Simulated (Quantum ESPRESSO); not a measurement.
## A self-consistent single point of TiSb3 (I4/mmm, 4 atoms in the cell) with Quantum ESPRESSO

Method of the run: PBEsol, PseudoDojo standard norm-conserving (PBESOL) pseudopotentials (plane waves; Quantum ESPRESSO).

Input as run:

```fortran
&control
    calculation = 'scf',
    prefix = 'TiSb3',
    outdir = './work',
    pseudo_dir = './',
    tprnfor = .true.,
    tstress = .true.,
/
&system
    ibrav = 0,
    nat = 4,
    ntyp = 2,
    ecutwfc = 85,
    occupations = 'smearing',
    smearing = 'gaussian',
    degauss = 0.0073499,
    nspin = 2,
    starting_magnetization(1) = 0.083,
/
&electrons
    conv_thr = 1.0d-10,
    mixing_beta = 0.3,
/
ATOMIC_SPECIES
Ti    47.8670  Ti.upf
Sb   121.7600  Sb.upf
ATOMIC_POSITIONS alat
Ti    0.00000000    0.00000000    0.00000000
Sb    0.00000000    0.37918028    0.42203218
Sb    0.37918028    0.00000000    0.42203218
Sb    0.00000000    0.00000000    0.84406435
K_POINTS automatic
5 5 5  0 0 0
CELL_PARAMETERS angstrom
  -2.20766500     2.20766500     4.91431500
   2.20766500    -2.20766500     4.91431500
   2.20766500     2.20766500    -4.91431500
```

Output, abridged:

```
     Message from routine setup:
     using ibrav=0 with symmetry is DISCOURAGED, use correct ibrav instead
     G-vector sticks info
     --------------------
     sticks:   dense  smooth     PW     G-vecs:    dense   smooth      PW
     Sum        2977    2977    851                68515    68515   10441

     bravais-lattice index     =            0
     lattice parameter (alat)  =      11.0024  a.u.
     unit-cell volume          =     646.5259 (a.u.)^3
     number of atoms/cell      =            4
     number of atomic types    =            2
     number of electrons       =        57.00
     number of Kohn-Sham states=           35
     kinetic-energy cutoff     =      85.0000  Ry
     charge density cutoff     =     340.0000  Ry
     scf convergence threshold =      1.0E-10
     mixing beta               =       0.3000
     number of iterations used =            8  plain     mixing
     Exchange-correlation= PBESOL
                           (   1   4  10   8   0   0   0)

     crystal axes: (cart. coord. in units of alat)
               a(1) = (  -0.379180   0.379180   0.844064 )
               a(2) = (   0.379180  -0.379180   0.844064 )
               a(3) = (   0.379180   0.379180  -0.844064 )

     reciprocal axes: (cart. coord. in units 2 pi/alat)
               b(1) = (  0.000000  1.318634  0.592372 )
               b(2) = (  1.318634  0.000000  0.592372 )
               b(3) = (  1.318634  1.318634  0.000000 )

     ./Ti.upf
     Pseudo is Norm-conserving + core correction, Zval = 12.0
     Using radial grid of 1586 points,  6 beta functions with:

     ./Sb.upf
     Pseudo is Norm-conserving + core correction, Zval = 15.0
     Using radial grid of 1426 points,  8 beta functions with:

     atomic species   valence    mass     pseudopotential
     Ti               12.00    47.86700     Ti( 1.00)
     Sb               15.00   121.76000     Sb( 1.00)

     Starting magnetic structure
     atomic species   magnetization
     Ti              0.083
     Sb              0.000

     16 Sym. Ops., with inversion, found

   Cartesian axes

     site n.     atom                  positions (alat units)
         1        Ti     tau(   1) = (   0.0000000   0.0000000   0.0000000  )
         2        Sb     tau(   2) = (   0.0000000   0.3791803   0.4220322  )
         3        Sb     tau(   3) = (   0.3791803   0.0000000   0.4220322  )
         4        Sb     tau(   4) = (   0.0000000   0.0000000   0.8440644  )

     number of k points=    18  Gaussian smearing, width (Ry)=  0.0073
                       cart. coord. in units 2pi/alat
        k(    1) = (   0.0000000   0.0000000   0.0000000), wk =   0.0080000
        k(    2) = (   0.2637268   0.2637268   0.0000000), wk =   0.0320000
        k(    3) = (   0.5274536   0.5274536   0.0000000), wk =   0.0320000
   [... 15 lines left out ...]

     Dense  grid:    68515 G-vectors     FFT dimensions: (  72,  72,  72)

     Initial potential from superposition of free atoms

     starting charge      56.9970, renormalised to      57.0000

     Self-consistent Calculation

     iteration #  1     ecut=    85.00 Ry     beta= 0.30
     Davidson diagonalization with overlap
     ethr =  1.00E-02,  avg # of iterations =  2.4

     Threshold (ethr) on eigenvalues was too large:
     Diagonalizing with lowered threshold

     Davidson diagonalization with overlap
     ethr =  1.70E-04,  avg # of iterations =  5.2

     total energy              =    -663.11573444 Ry
     estimated scf accuracy    <       0.08976375 Ry

     total magnetization       =     0.97 Bohr mag/cell
     absolute magnetization    =     1.10 Bohr mag/cell

     iteration #  2     ecut=    85.00 Ry     beta= 0.30
     Davidson diagonalization with overlap
     ethr =  1.57E-04,  avg # of iterations =  2.9

     total energy              =    -663.12033616 Ry
     estimated scf accuracy    <       0.31549032 Ry

     total magnetization       =     0.22 Bohr mag/cell
     absolute magnetization    =     0.47 Bohr mag/cell

     iteration #  3     ecut=    85.00 Ry     beta= 0.30
     Davidson diagonalization with overlap
     ethr =  1.57E-04,  avg # of iterations =  2.0

     total energy              =    -663.14148569 Ry
     estimated scf accuracy    <       0.00659955 Ry

     total magnetization       =     0.72 Bohr mag/cell
     absolute magnetization    =     0.85 Bohr mag/cell

   [... 14 blocks of this kind left out ...]

     iteration # 18     ecut=    85.00 Ry     beta= 0.30
     Davidson diagonalization with overlap
     ethr =  1.85E-12,  avg # of iterations =  3.9

     total energy              =    -663.14368703 Ry
     estimated scf accuracy    <          5.8E-10 Ry

     total magnetization       =     0.35 Bohr mag/cell
     absolute magnetization    =     0.44 Bohr mag/cell

     iteration # 19     ecut=    85.00 Ry     beta= 0.30
     Davidson diagonalization with overlap
     ethr =  1.01E-12,  avg # of iterations =  2.5

     Magnetic moment per site  (integrated on atomic sphere of radius R)
     atom   1 (R=0.221)  charge= 10.5869  magn=  0.3405
     atom   2 (R=0.221)  charge= 13.1814  magn= -0.0090
     atom   3 (R=0.221)  charge= 13.1814  magn= -0.0090
     atom   4 (R=0.221)  charge= 13.2229  magn= -0.0128

     End of self-consistent calculation

 ------ SPIN UP ------------

          k = 0.0000 0.0000 0.0000 (  8547 PWs)   bands (ev):

   -44.6967 -21.0880 -21.0880 -20.9758 -16.4263 -16.3526 -16.3343 -16.3122
   -16.3122 -16.2776 -16.2776 -16.2571 -16.2472 -16.1909 -16.1577 -16.1242
   -16.1242 -16.0824 -16.0729  -0.0506   4.9374   6.3026   7.7245   9.1348
     9.1348  10.5836  11.3063  11.3063  12.8263  13.3170  13.4502  13.8843
    13.8843  14.3959  15.3114

          k = 0.2637 0.2637 0.0000 (  8531 PWs)   bands (ev):

   -44.6966 -21.0901 -21.0891 -20.9757 -16.3937 -16.3356 -16.3168 -16.3114
   -16.2967 -16.2908 -16.2757 -16.2718 -16.2717 -16.2228 -16.1553 -16.1271
   -16.1246 -16.0814 -16.0701   0.5410   4.8099   4.9247   7.6118   8.9096
     9.0306   9.8427  11.7774  12.0518  12.9378  13.1449  13.1906  14.0347
    14.1112  15.1918  15.7183

   [... 16 blocks of this kind left out ...]

 ------ SPIN DOWN ----------

          k = 0.0000 0.0000 0.0000 (  8547 PWs)   bands (ev):

   -44.3717 -20.7338 -20.7338 -20.7012 -16.4283 -16.3542 -16.3371 -16.3139
   -16.3139 -16.2794 -16.2794 -16.2587 -16.2500 -16.1927 -16.1591 -16.1266
   -16.1266 -16.0856 -16.0781  -0.0517   4.9338   6.2927   7.7282   9.1549
     9.1549  10.7208  11.3174  11.3174  13.0845  13.3362  13.6746  14.1551
    14.1551  14.5305  15.5719

          k = 0.2637 0.2637 0.0000 (  8531 PWs)   bands (ev):

   -44.3717 -20.7361 -20.7350 -20.7011 -16.3957 -16.3372 -16.3187 -16.3141
   -16.2985 -16.2926 -16.2781 -16.2738 -16.2733 -16.2248 -16.1567 -16.1295
   -16.1271 -16.0845 -16.0752   0.5392   4.8046   4.9176   7.6164   8.9199
     9.0690   9.8985  11.8311  12.1029  13.1884  13.3639  13.4390  14.2654
    14.3168  15.2706  15.7891

   [... 16 blocks of this kind left out ...]

     the Fermi energy is    12.9498 ev

!    total energy              =    -663.14368704 Ry
     estimated scf accuracy    <          4.4E-11 Ry
     smearing contrib. (-TS)   =      -0.00158101 Ry
     internal energy E=F+TS    =    -663.14210602 Ry

     The total energy is F=E-TS. E is the sum of the following terms:
     one-electron contribution =    -219.66447178 Ry
     hartree contribution      =     140.94886620 Ry
     xc contribution           =    -152.11461365 Ry
     ewald contribution        =    -432.31188680 Ry

     total magnetization       =     0.35 Bohr mag/cell
     absolute magnetization    =     0.44 Bohr mag/cell

     convergence has been achieved in  19 iterations

     Forces acting on atoms (cartesian axes, Ry/au):

     atom    1 type  1   force =    -0.00000000   -0.00000000    0.00000000
   [... zero for the other atoms too ...]

     Total force =     0.000000     Total SCF correction =     0.000000

          total   stress  (Ry/bohr**3)                   (kbar)     P=      -32.71
  -0.00024669  -0.00000000  -0.00000000          -36.29       -0.00       -0.00
  -0.00000000  -0.00024669  -0.00000000           -0.00      -36.29       -0.00
  -0.00000000  -0.00000000  -0.00017377           -0.00       -0.00      -25.56

   JOB DONE.
```

The run converged in 19 iterations.

The starting cell comes from a database of computed structures (which also holds hypothetical and non-ambient phases and stackings), without a prior relaxation at this level. With one magnetic atom in the cell only a parallel order is possible. With a pressure of about -3 GPa the cell is away from its equilibrium volume at this level.

Cost on one core of a shared machine: roughly 8 min.
